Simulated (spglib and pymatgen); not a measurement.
An unreduced description of a crystal follows.

```
Cd3Pt
1.0
   -8.99448     5.19297     0.00000
    2.99816    -5.19297     4.80710
   -2.99816     5.19297     0.00000
Cd Pt
6 2
Direct
  0.47176   0.55355   0.16739
  0.64273   0.05355   0.15447
  0.64273   0.05355   0.66739
  0.15564   0.05355   0.64156
  0.98467   0.55355   0.65447
  0.98467   0.55355   0.14156
  0.48037   0.55355   0.65447
  0.14703   0.05355   0.15447
```

Task: What is the symmetry of this crystal? Give space group, standard cell and sites.

Result: Hexagonal, point group 6/mmm, Pearson symbol hP8; the primitive cell holds 8 atoms. Sites, in one of the equivalent choices of origin:

Space group P6₃/mmc (No. 194); a = 5.996 Å, b = 5.996 Å, c = 4.807 Å, α = 90.00°, β = 90.00°, γ = 120.00°

```csv
atom,site,symmetry,x,y,z
Cd,6h,mm2,0.1710,0.3419,0.2500
Pt,2d,-6m2,0.6667,0.3333,0.2500
```

The structure is the DFT-relaxed one (GGA, GGA+U or r2SCAN) of Materials Project entry mp-1183654. (spglib and pymatgen; tolerance 0.01 Å.)
